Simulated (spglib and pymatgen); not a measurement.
**Ta₂PtSe₇ in C2/m**

Space group C2/m (No. 12); a = 15.696 Å, b = 3.574 Å, c = 18.996 Å, α = γ = 90.00°, β = 109.38°

| atom | site | symmetry | x | y | z |
|---|---|---|---|---|---|
| Ta | 4i | m | 0.1608 | 0.0000 | 0.3984 |
| Ta | 4i | m | 0.2348 | 0.0000 | 0.0931 |
| Pt | 4i | m | 0.1985 | 0.5000 | 0.2106 |
| Se | 4i | m | 0.2669 | 0.0000 | 0.3070 |
| Se | 4i | m | 0.2056 | 0.0000 | 0.5521 |
| Se | 4i | m | 0.0464 | 0.5000 | 0.4178 |
| Se | 4i | m | 0.3474 | 0.0000 | 0.0100 |
| Se | 4i | m | 0.0865 | 0.5000 | 0.2933 |
| Se | 4i | m | 0.0954 | 0.0000 | 0.1298 |
| Se | 4i | m | 0.1555 | 0.0000 | 0.8293 |

**Question.** Expand the sites to the full conventional cell.

**Answer.** 40 atoms, in fractional coordinates:

| atom | x | y | z |
|---|---|---|---|
| Ta | 0.1608 | 0.0000 | 0.3984 |
| Ta | 0.3392 | 0.5000 | 0.6016 |
| Ta | 0.6608 | 0.5000 | 0.3984 |
| Ta | 0.8392 | 0.0000 | 0.6016 |
| Ta | 0.2348 | 0.0000 | 0.0931 |
| Ta | 0.2652 | 0.5000 | 0.9069 |
| Ta | 0.7348 | 0.5000 | 0.0931 |
| Ta | 0.7652 | 0.0000 | 0.9069 |
| Pt | 0.1985 | 0.5000 | 0.2106 |
| Pt | 0.3015 | 0.0000 | 0.7894 |
| Pt | 0.6985 | 0.0000 | 0.2106 |
| Pt | 0.8015 | 0.5000 | 0.7894 |
| Se | 0.2331 | 0.5000 | 0.6930 |
| Se | 0.2669 | 0.0000 | 0.3070 |
| Se | 0.7331 | 0.0000 | 0.6930 |
| Se | 0.7669 | 0.5000 | 0.3070 |
| Se | 0.2056 | 0.0000 | 0.5521 |
| Se | 0.2944 | 0.5000 | 0.4479 |
| Se | 0.7056 | 0.5000 | 0.5521 |
| Se | 0.7944 | 0.0000 | 0.4479 |
| Se | 0.0464 | 0.5000 | 0.4178 |
| Se | 0.4536 | 0.0000 | 0.5822 |
| Se | 0.5464 | 0.0000 | 0.4178 |
| Se | 0.9536 | 0.5000 | 0.5822 |
| Se | 0.1526 | 0.5000 | 0.9900 |
| Se | 0.3474 | 0.0000 | 0.0100 |
| Se | 0.6526 | 0.0000 | 0.9900 |
| Se | 0.8474 | 0.5000 | 0.0100 |
| Se | 0.0865 | 0.5000 | 0.2933 |
| Se | 0.4135 | 0.0000 | 0.7067 |
| Se | 0.5865 | 0.0000 | 0.2933 |
| Se | 0.9135 | 0.5000 | 0.7067 |
| Se | 0.0954 | 0.0000 | 0.1298 |
| Se | 0.4046 | 0.5000 | 0.8702 |
| Se | 0.5954 | 0.5000 | 0.1298 |
| Se | 0.9046 | 0.0000 | 0.8702 |
| Se | 0.1555 | 0.0000 | 0.8293 |
| Se | 0.3445 | 0.5000 | 0.1707 |
| Se | 0.6555 | 0.5000 | 0.8293 |
| Se | 0.8445 | 0.0000 | 0.1707 |

Structure: Materials Project mp-14474, relaxed with DFT. Worked out with spglib and pymatgen to 0.01 Å.
